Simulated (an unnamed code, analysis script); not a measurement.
# Fixed-spin-moment curve of BaMn2As2

Is BaMn2As2 magnetic, nearly magnetic or plainly paramagnetic? E(M) and M(B) tell.

Method: PBE, PAW set soft_2, in the unnamed code.

In doubt: warnings of the run leave room for a lower electronic state (step 2), so energies may not be the lowest and differences between runs may mislead.

### 1. Set-up

The structure is tetragonal, space group I4/mmm (No. 139). The conventional cell has a = 4.264 Å, b = 4.264 Å, c = 13.381 Å, α = 90.00°, β = 90.00°, γ = 90.00°. Nearest to Ba lie 8 As at 3.54 Å. Nearest to Mn lie 4 As at 2.61 Å. Nearest to As lie 4 Mn at 2.61 Å and 4 Ba at 3.54 Å. Farther neighbours are not listed.

Structure file:

```cif
data_structure
_symmetry_space_group_name_H-M 'P 1'
_symmetry_Int_Tables_number 1
_cell_length_a 7.3384
_cell_length_b 7.3384
_cell_length_c 7.3384
_cell_angle_alpha 146.224
_cell_angle_beta 146.224
_cell_angle_gamma 48.515
_cell_volume 121.63
loop_
_atom_site_label
_atom_site_type_symbol
_atom_site_fract_x
_atom_site_fract_y
_atom_site_fract_z
_atom_site_occupancy
Ba1 Ba 0.00000 0.00000 0.00000 1
Mn2 Mn 0.75000 0.25000 0.50000 1
Mn3 Mn 0.25000 0.75000 0.50000 1
As4 As 0.63808 0.63808 0.00000 1
As5 As 0.36192 0.36192 0.00000 1
```

The cell comes from the Materials Project, a database of computed structures, and the real compound, where it exists, may take another one.

The cell of this run holds 5 atoms, 2 of them with a starting moment; values «a cell» refer to the cell of the run in question.

### 2. Starting state

A collinear run comes first: it shows whether moments survive, and how large they are.

input.yaml reads:

```yaml
crystal:
  lattice:
    - [-2.1318397545, 2.1318397545, 6.6904855244]
    - [2.1318397545, -2.1318397545, 6.6904855244]
    - [2.1318397545, 2.1318397545, -6.6904855244]
  atoms:
    - { symbol: Ba, position: [0.0, 0.0, 0.0] }
    - { symbol: Mn, position: [0.75, 0.25, 0.5], spin: 3.5 }
    - { symbol: Mn, position: [0.25, 0.75, 0.5], spin: 3.5 }
    - { symbol: As, position: [0.63807672, 0.63807672, 0.0] }
    - { symbol: As, position: [0.36192328, 0.36192328, 0.0] }
magnetization:
  spin_polarized: true
kpoints:
  mp_grid: { grid: [12, 12, 12] }
hamiltonian:
  xc: pbe
scf:
  occupations: { method: fermi_dirac, width: 0.05 }
  max_iter: 120
  convergence: { dr2_threshold: 1.0e-08 }
output:
  write_density: true
  write_potential: true
  elf: true
  volumetric_format: npy
```

The run is started by

```console
$ dft run input.yaml --threads 1 --pin off --max-ram 2560MiB --backend cpu --events-out ev --progress --plain --runs-dir out
```

Numbers of over 12 decimals in the logs are rounded to 6 here.

The log of the run:

```text
basis.fft_grid_basis auto: the FFT boxes are laid along the combinations [[1, -1, 0], [0, 1, 0], [1, 0, 1]] of the cell's own vectors, 6.030, 7.338 and 4.264 Å long. The dense box has 45×50×30 points. Along the cell's own vectors, as sized, it would have 50×50×50, 1.85 times as many. Of the 16 symmetry operations that the crystal satisfies within crystal.symmetry.tolerance (time reversal apart; of a slab, those that  [...]
Engine: dft, aarch64-unknown-linux-gnu
Pseudopotentials: kind: paw
Pseudopotential: Ba, paw, valence charge 10, recommended cutoff 420 eV (normal), Ba.paw
Pseudopotential: Mn, paw, valence charge 15, recommended cutoff 420 eV (normal), Mn.paw
Pseudopotential: As, paw, valence charge 15, recommended cutoff 420 eV (normal), As.paw
Functional definition: PBE
  parameter kappa = 0.804
  parameter beta = 0.066725
  exchange = pbe_x(kappa = kappa, mu = beta*pi^2/3)
  correlation = pbe_c(beta = beta)
Crystal: 5 atoms, lattice volume = 121.626 Å³
Basis set: ecut = 420 eV, 2383 PW (Γ), FFT grids on a1−a2, a2, a1+a3
Bands: 47, of which v1, the nominal top of the filled ones, is band 35 counted from 1 (34 counted from 0)
Symmetry: 16 space group operations
Space group: I4/mmm (ITA 139), of the structure as read, at distance tolerance 5.0e-5 Å
Magnetic group: BNS 139.531 (UNI 1191), of the structure as read, at distance tolerance 5.0e-5 Å
k-points: 163 of 1728
Non-local potential: Ba, projectors of the file, l = 0: 3, l = 1: 2, l = 2: 2, l = 3: 2
Non-local potential: Mn, projectors of the file, l = 0: 3, l = 1: 2, l = 2: 3, l = 3: 1
Non-local potential: As, projectors of the file, l = 0: 2, l = 1: 2, l = 2: 3, l = 3: 1
PAW form: soft (Blöchl's): semilocal exchange-correlation on the pseudo side does not see the compensation charge
PAW one-centre angular grid: Ba, 194 points (default); XC on 64 Gauss nodes
PAW one-centre angular grid: Mn, 590 points (default); XC on 64 Gauss nodes
PAW one-centre angular grid: As, 590 points (default); XC on 64 Gauss nodes
Initial density: superposition of atomic densities (chi_scale 0.1, normalization cell, long waves kept (reshape's long-wave potential 0.03 eV rms))
Starting moments: Σ|m| = 7 μB on 2 of 5 sites
Initial wavefunctions: pseudopotential atomic-orbital guess
Functional: x = pbe(κ = 0.804, μ = 0.219515), c = pbe(β = 0.066725)
SCF iter   1: F=—  HF=-23461.722234 eV  |F-HF|=—  |Δ(HF+E_count)|=         —  Δρ=4.56e-2 (↑4.56e-2 ↓2.35e-2)  dr2=3.64e0  dr2_m=9.36e-1  M=7.876 μB ∫|m|=8.217 μB  β_m=0.30  ethr=3.10e-3  ⟨swp⟩=9.9  Hψ=70914  notcnv=0  defer=86
Mixer restart at iter 1: flushing history
preconditioner: auto → Kerker (q_TF=auto, 2.488 Å⁻¹)  [metal: Δε(μ)=0.004 eV  Ē_g=8.190 eV  σ=0.050 eV  W_gap=0.02  n_scr=32 (ndim 8)  ℏωp=19.0 eV  f_vac=0.000  D(μ)=5.47/eV (n_scr^D=50)]
spin=Collinear: Kerker preconditioning applied to the charge; magnetization (m = ρ↑ − ρ↓) channel mixes plain (no charge-response kernel on spin).
SCF iter   2: F=—  HF=-23461.810595 eV  |F-HF|=—  |Δ(HF+E_count)|=   8.84e-2  Δρ=2.75e-2 (↑2.75e-2 ↓1.68e-2)  dr2=1.88e0  dr2_m=3.42e-1  M=7.808 μB ∫|m|=8.171 μB  β_m=0.55  ethr=3.10e-3  ⟨swp⟩=2.7  Hψ=21366  notcnv=0  defer=983
SCF iter   3: F=—  HF=-23461.886599 eV  |F-HF|=—  |Δ(HF+E_count)|=   7.60e-2  Δρ=7.02e-3 (↑7.02e-3 ↓5.52e-3)  dr2=2.39e-1  dr2_m=6.10e-3  M=7.767 μB ∫|m|=8.167 μB  β_m=0.58  ethr=2.68e-3  ⟨swp⟩=3.1  Hψ=24127  notcnv=0  defer=987
SCF iter   4: F=—  HF=-23461.888086 eV  |F-HF|=—  |Δ(HF+E_count)|=         —  Δρ=3.97e-3 (↑3.97e-3 ↓3.43e-3)  dr2=3.56e-2  dr2_m=8.93e-3  M=7.702 μB ∫|m|=8.132 μB  β_m=0.58  ethr=3.41e-4  ⟨swp⟩=3.5  Hψ=30315  notcnv=0  defer=932
Mixer restart at iter 4: flushing history
SCF iter   5: F=—  HF=-23461.886464 eV  |F-HF|=—  |Δ(HF+E_count)|=   1.62e-3  Δρ=1.76e-3 (↑1.42e-3 ↓1.76e-3)  dr2=1.58e-2  dr2_m=5.87e-4  M=7.739 μB ∫|m|=8.159 μB  β_m=0.78  ethr=5.09e-5  ⟨swp⟩=2.1  Hψ=27734  notcnv=0  defer=947
SCF iter   6: F=—  HF=-23461.890259 eV  |F-HF|=—  |Δ(HF+E_count)|=   3.80e-3  Δρ=1.23e-3 (↑1.23e-3 ↓1.17e-3)  dr2=5.96e-3  dr2_m=3.91e-5  M=7.783 μB ∫|m|=8.193 μB  β_m=0.78  ethr=2.25e-5  ⟨swp⟩=2.0  Hψ=24167  notcnv=0  defer=947
SCF iter   7: F=—  HF=-23461.891829 eV  |F-HF|=—  |Δ(HF+E_count)|=   1.57e-3  Δρ=1.09e-3 (↑1.09e-3 ↓7.01e-4)  dr2=1.26e-3  dr2_m=7.14e-4  M=7.817 μB ∫|m|=8.220 μB  β_m=0.89  ethr=8.51e-6  ⟨swp⟩=2.0  Hψ=29116  notcnv=0  defer=947
SCF iter   8: F=—  HF=-23461.891796 eV  |F-HF|=—  |Δ(HF+E_count)|=   3.26e-5  Δρ=4.55e-4 (↑4.55e-4 ↓1.76e-4)  dr2=4.24e-4  dr2_m=5.13e-5  M=7.823 μB ∫|m|=8.226 μB  β_m=0.94  ethr=1.80e-6  ⟨swp⟩=2.6  Hψ=23919  notcnv=0  defer=947
SCF iter   9: F=—  HF=-23461.891750 eV  |F-HF|=—  |Δ(HF+E_count)|=   4.63e-5  Δρ=1.70e-4 (↑9.09e-5 ↓1.70e-4)  dr2=1.13e-4  dr2_m=2.44e-6  M=7.824 μB ∫|m|=8.227 μB  β_m=0.84  ethr=6.05e-7  ⟨swp⟩=2.0  Hψ=24995  notcnv=0  defer=947
SCF iter  10: F=—  HF=-23461.891741 eV  |F-HF|=—  |Δ(HF+E_count)|=   8.58e-6  Δρ=6.01e-5 (↑2.76e-5 ↓6.01e-5)  dr2=1.10e-5  dr2_m=1.18e-6  M=7.824 μB ∫|m|=8.226 μB  β_m=0.92  ethr=1.62e-7  ⟨swp⟩=2.0  Hψ=25321  notcnv=0  defer=949
SCF iter  11: F=—  HF=-23461.891745 eV  |F-HF|=—  |Δ(HF+E_count)|=   3.68e-6  Δρ=7.21e-6 (↑6.39e-6 ↓7.21e-6)  dr2=3.18e-7  dr2_m=1.02e-8  M=7.823 μB ∫|m|=8.226 μB  β_m=0.96  ethr=1.57e-8  ⟨swp⟩=2.0  Hψ=20826  notcnv=0  defer=949
SCF iter  12: F=—  HF=-23461.891745 eV  |F-HF|=—  |Δ(HF+E_count)|=   1.51e-7  Δρ=5.95e-6 (↑5.95e-6 ↓2.08e-6)  dr2=7.84e-8  dr2_m=7.58e-9  M=7.823 μB ∫|m|=8.226 μB  β_m=0.98  ethr=4.55e-10  ⟨swp⟩=2.0  Hψ=25364  notcnv=0  defer=949
SCF iter  13: F=—  HF=-23461.891745 eV  |F-HF|=—  |Δ(HF+E_count)|=   3.61e-9  Δρ=1.87e-6 (↑1.09e-6 ↓1.87e-6)  dr2=1.19e-8  dr2_m=2.90e-10  M=7.823 μB ∫|m|=8.226 μB  β_m=0.99  ethr=1.12e-10  ⟨swp⟩=2.2  Hψ=23161  notcnv=0  defer=949
SCF iter  14: F=—  HF=-23461.891745 eV  |F-HF|=—  |Δ(HF+E_count)|=  7.09e-10  Δρ=4.17e-7 (↑4.17e-7 ↓1.54e-7)  dr2=2.52e-10  dr2_m=5.07e-11  M=7.823 μB ∫|m|=8.226 μB  β_m=1.00  ethr=1.71e-11  ⟨swp⟩=2.0  Hψ=21271  notcnv=0  defer=949
SCF iter  15: F=-23461.891745 eV  HF=-23461.891745 eV  |F-HF|=1.60e-10  |Δ(HF+E_count)|=    0.00e0  Δρ=2.32e-7 (↑9.20e-8 ↓2.32e-7)  dr2=1.78e-10  dr2_m=7.28e-12  M=7.823 μB ∫|m|=8.226 μB  ethr=1.00e-12  ⟨swp⟩=10.5  Hψ=62890  notcnv=0
SCF 1 converged in 15 iterations: F = -23461.891745 eV  dr2 = 1.78e-10
  greatest PAW one-centre occupation: 1.002 electrons in one spin orbital (limit 2), on the Mn atom at site 2 (counted from 0), in its partial waves of l = 1
WARN: an SCF from antiferromagnetic starting moments (0.00, -3.70, 3.70, 0.00, 0.00 Bohr magnetons, atom by atom) was not made, by what the run has read of turns of its moments that order reads lower: the deck asks for what bars it, or types moments that do (magnetization.spin_polarized, in the input reference, names some of the keys), or the run goes by scf.lower_state_search: light, the default, which as a rule tries one only behind a close that has lost an order of both signs, or on which an open d or half-filled 4f shell of a PAW file has lost a moment that was set nearer to Hund's than to what is left; [rest of the remark cut]
SCF converged after 15 iterations
Magnetization: 7.8226 μB (38.9113 up, 31.0887 down)
Absolute magnetization: 8.2280 μB (∫|ρ↑−ρ↓|, with the PAW one-centre terms)
Spin contamination: 0.2437 ħ² per cell (⟨S²⟩ above its minimum at these occupations)
Per-site moments (μB) at R_I (Å): [(0.053660, 1.458589), (3.623185, 1.074693), (3.623185, 1.074693), (-0.064498, 1.074693), (-0.064498, 1.074693)]
Free energy (F): -23461.891745 eV
Harris-Foulkes:  -23461.891745 eV  (|F-HF|=1.60e-10)
Internal energy: -23461.854809 eV  (E = F + TS)
E sigma→0 (E₀):  -23461.873277 eV
Entropy (-TS):   -0.036936 eV (-7.387 meV/atom)
Fermi energy:    10.293164 eV
--- Per-component energies (eV) ---
  E_band       = -1109.935892
  E_kinetic    = 974.954871
  E_local      = -10056.556911  (includes V_loc(G=0)·N_el)
  E_nonlocal   = -785.879340
  E_hartree    = 4761.170181
  E_xc         = -549.434821
  E_vxc        = -579.247515  (∫ρ·V_xc dr)
  E_paw        = -11506.832576  (= ΣΔE_a)
  E_vpaw       = -185.546220  (= ΣTr[D̂ρ^β])
  E_aug_tail   = -0.000007  (compensation charges beyond the density's cutoff)
  E_ewald      = -6299.276205
  E_smearing   = -0.036936  (= −TS)
  E_closure    = 0.000000  (closes the sum)
  Σ components = -23461.891745   (vs F -23461.891745, Δ=0.00e0)
--- Band table (eV; the first three rows and the last of 326) ---
  k-point 0 ↑: bands = [... 31 lower, 7.8916, 7.9380, 8.5805, 8.9266, 8.9266, 9.1558, 10.6905, 11.2189, ... 8 higher]
  k-point 1 ↑: bands = [... 31 lower, 7.9179, 7.9514, 8.5305, 8.6376, 8.8334, 9.3110, 10.3907, 10.6047, ... 8 higher]
  k-point 2 ↑: bands = [... 31 lower, 7.9089, 7.9485, 8.3351, 8.4025, 8.5959, 9.3849, 10.0077, 10.0957, ... 8 higher]
  k-point 162 ↓: bands = [... 31 lower, 10.0551, 10.3312, 11.4958, 11.8598, 11.8598, 12.2174, 12.3805, 12.6533, ... 8 higher]
```

Wall time 3.9 min (1 thread of Arm Neoverse V1, shared host); peak memory 1.3 GiB.

The column dr2 measures how far the density is from self-consistency, as an energy; F and HF (Harris–Foulkes) agree once it is small.

Spin moment in the atom's sphere by atom:

| atom | spin moment in the atom's sphere (μB) |
| --- | --- |
| Ba1 | 0.05 |
| Mn2 | 3.62 |
| Mn3 | 3.62 |
| As4 | -0.06 |
| As5 | -0.06 |

Tables count atoms from 1; parts of the log count from 0.

The run ends ferromagnetic, with a net moment of 7.82 μB a cell. Only this order was typed.

Spin density in the ac plane of the conventional cell at fractional y = 0.000, with atoms of Ba and Mn and As within 0.2 Å of it.

Ten even steps from '0' (0.0 e/Å³) to '9' (5.2 e/Å³), each cell a mean:
```
00000000000000
00000000000000
00000000000000
00000000000000
00000011000000
00000279410000
00000156300000
00000000000000
00000000000000
00000000000000
00000000000000
00000000000000
00000000000000
00000000000000
00000000000000
00000000000000
00000011000000
00000279410000
00000156300000
00000000000000
00000000000000
00000000000000
00000000000000
00000000000000
```
Columns run along a (4.3 Å), rows up along c (13.4 Å), edges of the conventional cell, whose origin can differ from the input's. Atoms in or near the plane, at fractional coordinates: Ba at (0.00, 0.00), Mn at (0.50, 0.75), Mn at (0.50, 0.25), As at (0.00, 0.64), As at (0.00, 0.36).

Valence density in the ac plane of the conventional cell at fractional y = 0.000, with atoms of Ba and Mn and As within 0.2 Å of it. It is the smooth field of the valence electrons, not physical close to the nuclei.

Ten steps, logarithmic in the rise over the least value, from '_' (0 e/Å³) to '@' (26 e/Å³), each cell a mean:
```
------::..__________..------
--::::..______________..::--
____________________________
____________________________
________..::====--..________
______..::**%%@@##==..______
........::++##%%##==........
**++--......::::::....::--**
@@%%==::..________....--**@@
**++--..____________..::==**
......__________________....
____________________________
____________________________
::::....______________....::
%%**--::..__________..::++##
@@##==::....______....--**%%
==--::....::====--::..::::==
........--**%%@@##==::......
________::++##%%##==..______
__________..::::::..________
____________________________
....____________________....
----::..____________..::----
::----::..__________::----::
```
Columns run along a (4.3 Å), rows up along c (13.4 Å), edges of the conventional cell, whose origin can differ from the input's. Atoms in or near the plane, at fractional coordinates: Ba at (0.00, 0.00), Mn at (0.50, 0.75), Mn at (0.50, 0.25), As at (0.00, 0.64), As at (0.00, 0.36).

ELF in the ac plane of the conventional cell at fractional y = 0.000, with atoms of Ba and Mn and As within 0.2 Å of it. It is the smooth field of the valence electrons, not physical close to the nuclei.

Values, 24 rows by 14 columns, each cell a mean:
```
0.31 0.56 0.83 0.78 0.44 0.10 0.04 0.03 0.05 0.22 0.62 0.84 0.74 0.40
0.80 0.78 0.66 0.40 0.15 0.06 0.08 0.08 0.07 0.08 0.25 0.53 0.73 0.79
0.29 0.23 0.14 0.08 0.09 0.13 0.16 0.16 0.15 0.11 0.08 0.11 0.19 0.27
0.07 0.08 0.11 0.14 0.16 0.16 0.16 0.16 0.16 0.16 0.15 0.12 0.09 0.08
0.18 0.18 0.18 0.16 0.16 0.22 0.33 0.37 0.29 0.18 0.15 0.17 0.18 0.18
0.35 0.33 0.26 0.16 0.22 0.50 0.75 0.81 0.65 0.36 0.16 0.19 0.30 0.35
0.54 0.55 0.49 0.30 0.22 0.42 0.65 0.71 0.56 0.30 0.22 0.40 0.53 0.55
0.39 0.49 0.60 0.57 0.38 0.23 0.23 0.24 0.21 0.27 0.48 0.61 0.57 0.43
0.22 0.32 0.57 0.67 0.61 0.39 0.21 0.17 0.28 0.50 0.66 0.65 0.47 0.23
0.47 0.57 0.68 0.70 0.61 0.39 0.19 0.15 0.27 0.50 0.67 0.70 0.64 0.51
0.67 0.67 0.64 0.56 0.39 0.19 0.09 0.07 0.12 0.28 0.48 0.61 0.66 0.67
0.32 0.30 0.27 0.20 0.12 0.06 0.03 0.03 0.04 0.09 0.16 0.24 0.29 0.32
0.44 0.43 0.38 0.29 0.18 0.08 0.04 0.04 0.06 0.12 0.23 0.34 0.40 0.44
0.67 0.69 0.69 0.64 0.48 0.26 0.12 0.09 0.17 0.36 0.57 0.67 0.70 0.68
0.35 0.47 0.64 0.69 0.63 0.42 0.22 0.17 0.29 0.53 0.68 0.68 0.58 0.39
0.23 0.34 0.58 0.65 0.56 0.34 0.19 0.16 0.24 0.44 0.63 0.64 0.48 0.25
0.48 0.55 0.60 0.50 0.30 0.24 0.33 0.36 0.29 0.24 0.39 0.57 0.58 0.51
0.51 0.50 0.41 0.23 0.22 0.49 0.75 0.81 0.65 0.35 0.19 0.32 0.47 0.51
0.29 0.27 0.22 0.15 0.20 0.43 0.65 0.71 0.57 0.31 0.15 0.18 0.25 0.28
0.14 0.15 0.16 0.16 0.16 0.18 0.23 0.24 0.20 0.16 0.16 0.17 0.16 0.14
0.07 0.07 0.08 0.11 0.15 0.17 0.17 0.17 0.17 0.16 0.13 0.10 0.07 0.07
0.49 0.41 0.27 0.13 0.08 0.10 0.13 0.14 0.12 0.09 0.09 0.18 0.33 0.46
0.75 0.80 0.77 0.55 0.22 0.06 0.06 0.06 0.05 0.11 0.37 0.68 0.81 0.78
0.14 0.41 0.80 0.82 0.50 0.12 0.03 0.03 0.05 0.26 0.68 0.85 0.67 0.23
```
Columns run along a (4.3 Å), rows up along c (13.4 Å), edges of the conventional cell, whose origin can differ from the input's. Atoms in or near the plane, at fractional coordinates: Ba at (0.00, 0.00), Mn at (0.50, 0.75), Mn at (0.50, 0.25), As at (0.00, 0.64), As at (0.00, 0.36).

### 3. The same state on a denser mesh

Levels at the Fermi energy are partly filled, so moments and energy differences can hang on the k-mesh, and the state is solved again on a denser one.

input.yaml, the sections that differ from step 2:

```yaml
crystal:
  lattice:
    - [-2.1318397545, 2.1318397545, 6.6904855244]
    - [2.1318397545, -2.1318397545, 6.6904855244]
    - [2.1318397545, 2.1318397545, -6.6904855244]
  atoms:
    - { symbol: Ba, position: [0.0, 0.0, 0.0] }
    - { symbol: Mn, position: [0.75, 0.25, 0.5], spin: 3.62 }
    - { symbol: Mn, position: [0.25, 0.75, 0.5], spin: 3.62 }
    - { symbol: As, position: [0.63807672, 0.63807672, 0.0] }
    - { symbol: As, position: [0.36192328, 0.36192328, 0.0] }
kpoints:
  mp_grid: { grid: [13, 13, 13] }
basis:
  ecutwfc: 420.0
checkpoint:
  read: start
  write: ck
  compress: false
  write_wavefunctions: false
  write_every: 100000
# magnetization, hamiltonian, scf: as in step 2
# output: removed
```

The run is started by

```console
$ dft run input.yaml --threads 2 --pin off --max-ram 5120MiB --backend cpu --events-out ev --progress --plain --runs-dir out
```

The log of the run:

```text
[...]
Absolute magnetization: 8.2322 μB (∫|ρ↑−ρ↓|, with the PAW one-centre terms)
[...]
Per-site moments (μB) at R_I (Å): [(0.054386, 1.458589), (3.624331, 1.074693), (3.624331, 1.074693), (-0.064529, 1.074693), (-0.064529, 1.074693)]
Free energy (F): -23461.891958 eV
[...]
Internal energy: -23461.855480 eV  (E = F + TS)
E sigma→0 (E₀):  -23461.873719 eV
Entropy (-TS):   -0.036478 eV (-7.296 meV/atom)
Fermi energy:    10.291950 eV
[...]
[key lines of the parts left out:]
SCF converged after 7 iterations
Magnetization: 7.8274 μB (38.9137 up, 31.0863 down)
```

The job ended after 66 s (2 threads; peak memory 1.5 GiB).

Spin moment in the atom's sphere by atom:

| atom | spin moment in the atom's sphere (μB) |
| --- | --- |
| Ba1 | 0.05 |
| Mn2 | 3.62 |
| Mn3 | 3.62 |
| As4 | -0.06 |
| As5 | -0.06 |

The run ends ferromagnetic, with a net moment of 7.83 μB a cell, against 7.82 μB on the first mesh.

### 4. Without spin

The state without spin is the zero of E(M).

input.yaml, the sections that differ from step 3:

```yaml
crystal:
  lattice:
    - [-2.1318397545, 2.1318397545, 6.6904855244]
    - [2.1318397545, -2.1318397545, 6.6904855244]
    - [2.1318397545, 2.1318397545, -6.6904855244]
  atoms:
    - { symbol: Ba, position: [0.0, 0.0, 0.0] }
    - { symbol: Mn, position: [0.75, 0.25, 0.5] }
    - { symbol: Mn, position: [0.25, 0.75, 0.5] }
    - { symbol: As, position: [0.63807672, 0.63807672, 0.0] }
    - { symbol: As, position: [0.36192328, 0.36192328, 0.0] }
kpoints:
  mp_grid: { grid: [12, 12, 12] }
# hamiltonian, scf, basis: as in step 3
# magnetization: removed
# checkpoint: removed
```

The run is started by

```console
$ dft run input.yaml --threads 1 --pin off --max-ram 2560MiB --backend cpu --events-out ev --progress --plain --runs-dir out
```

The log of the run:

```text
[...]
Crystal: 5 atoms, lattice volume = 121.626 Å³
Basis set: ecut = 420 eV, 2383 PW (Γ), FFT grids on a1+a3, a2+a3, a3
Bands: 40, of which v1, the nominal top of the filled ones, is band 35 counted from 1 (34 counted from 0)
Symmetry: 16 space group operations
[...]
k-points: 163 of 1728
[...]
SCF iter   1: F=—  HF=-23460.181578 eV  |F-HF|=—  |Δ(HF+E_count)|=         —  Δρ=2.53e-3  dr2=3.52e-3  ethr=1.77e-3  ⟨swp⟩=6.9  Hψ=25207  notcnv=0
[...]
SCF iter   9: F=-23460.181882 eV  HF=-23460.181882 eV  |F-HF|=1.49e-9  |Δ(HF+E_count)|=   3.33e-9  Δρ=1.27e-6  dr2=2.40e-9  ethr=1.43e-11  ⟨swp⟩=3.8  Hψ=18808  notcnv=0
SCF 1 converged in 9 iterations: F = -23460.181882 eV  dr2 = 2.40e-9
[...]
SCF converged after 9 iterations
Free energy (F): -23460.181882 eV
[...]
Internal energy: -23460.093109 eV  (E = F + TS)
E sigma→0 (E₀):  -23460.137496 eV
Entropy (-TS):   -0.088773 eV (-17.755 meV/atom)
Fermi energy:    9.995881 eV
[...]
```

It took 48 s on 1 thread; peak memory 0.74 GiB.

(Continued in part 2 of 2.)

[Logs and program files are shortened in this print: banners, set-up blocks, solver, clock and traceback lines can be left out without a mark of their own.]

[Logs are printed without paths, hosts, clocks, repeated set-up lines and the standing remarks that a program may print on its own settings, such as how far it seeks lower states.]

[Hosts, paths, dates, database ids (printed as entryN), source tags and the programs' standing remarks are cut or masked in the printed files.]
